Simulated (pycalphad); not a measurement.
Source of the numbers: pycalphad with the COST 507 light-alloy database (1999); pressure 1 atm. These are 1990s assessments: newer ones move some temperatures and phases.

Molar enthalpy of Sn-0.6031Al (wt.%) in equilibrium (SER reference):

| T (°C) | H (kJ/mol) | phases |
|---|---|---|
| 377 | 17.64 | liquid |
| 357 | 17.07 | liquid |
| 337 | 16.49 | liquid |
| 317 | 15.92 | liquid |
| 297 | 15.34 | liquid |
| 277 | 14.76 | liquid |
| 267 | 14.47 | liquid |
| 257 | 14.18 | liquid |
| 237 | 13.48 | liquid + fcc |
| 227 | 6.03 | bct (Sn) + fcc |
| 217 | 5.70 | bct (Sn) + fcc |
| 197 | 5.05 | bct (Sn) + fcc |
| 177 | 4.41 | bct (Sn) + fcc |
| 157 | 3.79 | bct (Sn) + fcc |
| 137 | 3.18 | bct (Sn) + fcc |
| 117 | 2.59 | bct (Sn) + fcc |
| 97 | 2.01 | bct (Sn) + fcc |
| 77 | 1.44 | bct (Sn) + fcc |
| 57 | 0.88 | bct (Sn) + fcc |
| 37 | 0.33 | bct (Sn) + fcc |

Cooling from 257 °C to 227 °C, across the freezing range, releases 8.1 kJ/mol, or 70.0 J/g. The slope is 29 J/(mol K) in the liquid and 33 J/(mol K) just below the solidus, where it includes any heat of precipitation. Liquidus 252 °C, solidus 229 °C. Changes were sought between steps of 10 K, so a narrower field can be missed.
